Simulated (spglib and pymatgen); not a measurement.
## ErCoSn in Pnma

Space group Pnma (No. 62); a = 7.2543 Å, b = 4.5447 Å, c = 7.4879 Å, α = β = γ = 90.00°

```tsv
atom	site	symmetry	x	y	z
Er	4c	.m.	0.4815	0.2500	0.2838
Co	4c	.m.	0.1570	0.2500	0.5663
Sn	4c	.m.	0.2136	0.7500	0.4002
```

In the conventional cell, repeated periodically, the Co atom at (0.1570, 0.2500, 0.5663) of the first cell is removed; no atom relaxes.

**Question.** Which space group has the crystal after this change?

**Answer.** Monoclinic, point group m (order 2, from 8), Pearson symbol mP11. Sites in one of the equivalent settings:

Space group Pm (No. 6); a = 7.2543 Å, b = 4.5447 Å, c = 7.4879 Å, α = 90.00°, β = 90.00°, γ = 90.00°

```tsv
atom	site	symmetry	x	y	z
Er	1a	m	0.9815	0.0000	0.2162
Er	1b	m	0.0185	0.5000	0.7838
Er	1b	m	0.5185	0.5000	0.7162
Er	1a	m	0.4815	0.0000	0.2838
Co	1b	m	0.3430	0.5000	0.0663
Co	1a	m	0.6570	0.0000	0.9337
Co	1b	m	0.8430	0.5000	0.4337
Sn	1b	m	0.2136	0.5000	0.4002
Sn	1a	m	0.7864	0.0000	0.5998
Sn	1a	m	0.2864	0.0000	0.9002
Sn	1b	m	0.7136	0.5000	0.0998
```

The structure is the DFT-relaxed one (GGA, GGA+U or r2SCAN) of Materials Project entry mp-11851. (spglib and pymatgen; tolerance 0.01 Å.)
